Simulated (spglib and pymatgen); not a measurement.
**Ti3O5: a form to analyse**

Space group Cmcm (No. 63); a = 3.771 Å, b = 9.828 Å, c = 10.012 Å, α = β = γ = 90.00°

```tsv
atom	site	symmetry	x	y	z
Ti	4c	m2m	0.0000	0.3006	0.2500
Ti	8f	m..	0.0000	0.6301	0.0581
O	4c	m2m	0.0000	0.7291	0.2500
O	8f	m..	0.0000	0.4479	0.1226
O	8f	m..	0.0000	0.1827	0.0678
```

Task: Compute the powder pattern for Cu Kα radiation (λ = 1.54184 Å).

Result: Simulated powder pattern, Cu Kα, λ = 1.54184 Å (kinematic, ideal powder, no thermal factors, no anomalous dispersion; the 30 strongest lines at most, above 1 %, up to 2θ = 90°):

```json
[
 {"2θ (°)": "17.72", "d (Å)": "5.006", "I/Imax (%)": "11", "hkl": "(002)"},
 {"2θ (°)": "18.05", "d (Å)": "4.914", "I/Imax (%)": "37", "hkl": "(020)"},
 {"2θ (°)": "25.29", "d (Å)": "3.521", "I/Imax (%)": "100", "hkl": "(110)"},
 {"2θ (°)": "25.40", "d (Å)": "3.507", "I/Imax (%)": "13", "hkl": "(022)"},
 {"2θ (°)": "26.84", "d (Å)": "3.322", "I/Imax (%)": "9.7", "hkl": "(111)"},
 {"2θ (°)": "31.05", "d (Å)": "2.880", "I/Imax (%)": "6.0", "hkl": "(112)"},
 {"2θ (°)": "32.43", "d (Å)": "2.761", "I/Imax (%)": "68", "hkl": "(023)"},
 {"2θ (°)": "36.32", "d (Å)": "2.473", "I/Imax (%)": "17", "hkl": "(130)"},
 {"2θ (°)": "36.57", "d (Å)": "2.457", "I/Imax (%)": "6.6", "hkl": "(040)"},
 {"2θ (°)": "37.12", "d (Å)": "2.422", "I/Imax (%)": "19", "hkl": "(113)"},
 {"2θ (°)": "40.44", "d (Å)": "2.230", "I/Imax (%)": "16", "hkl": "(024)"},
 {"2θ (°)": "40.92", "d (Å)": "2.206", "I/Imax (%)": "25", "hkl": "(042)"},
 {"2θ (°)": "45.86", "d (Å)": "1.979", "I/Imax (%)": "18", "hkl": "(043)"},
 {"2θ (°)": "48.26", "d (Å)": "1.886", "I/Imax (%)": "36", "hkl": "(200)"},
 {"2θ (°)": "49.13", "d (Å)": "1.854", "I/Imax (%)": "14", "hkl": "(025)"},
 {"2θ (°)": "51.98", "d (Å)": "1.759", "I/Imax (%)": "12", "hkl": "(134)"},
 {"2θ (°)": "55.04", "d (Å)": "1.669", "I/Imax (%)": "10", "hkl": "(006)"},
 {"2θ (°)": "55.85", "d (Å)": "1.646", "I/Imax (%)": "24", "hkl": "(152)"},
 {"2θ (°)": "56.97", "d (Å)": "1.617", "I/Imax (%)": "5.5", "hkl": "(061)"},
 {"2θ (°)": "59.35", "d (Å)": "1.557", "I/Imax (%)": "20", "hkl": "(223)"},
 {"2θ (°)": "59.39", "d (Å)": "1.556", "I/Imax (%)": "14", "hkl": "(135)"},
 {"2θ (°)": "59.86", "d (Å)": "1.545", "I/Imax (%)": "11", "hkl": "(153)"},
 {"2θ (°)": "64.74", "d (Å)": "1.440", "I/Imax (%)": "5.8", "hkl": "(224)"},
 {"2θ (°)": "65.08", "d (Å)": "1.433", "I/Imax (%)": "11", "hkl": "(242)"},
 {"2θ (°)": "68.77", "d (Å)": "1.365", "I/Imax (%)": "8.2", "hkl": "(243)"},
 {"2θ (°)": "71.15", "d (Å)": "1.325", "I/Imax (%)": "4.3", "hkl": "(117)"},
 {"2θ (°)": "71.33", "d (Å)": "1.322", "I/Imax (%)": "7.2", "hkl": "(225)"},
 {"2θ (°)": "72.45", "d (Å)": "1.305", "I/Imax (%)": "4.9", "hkl": "(171)"},
 {"2θ (°)": "74.57", "d (Å)": "1.273", "I/Imax (%)": "8.6", "hkl": "(172)"},
 {"2θ (°)": "76.18", "d (Å)": "1.250", "I/Imax (%)": "6.4", "hkl": "(206)"}
]
```

Coordinates from mp-8057 of the Materials Project (computed, not measured). (spglib and pymatgen; tolerance 0.01 Å.)
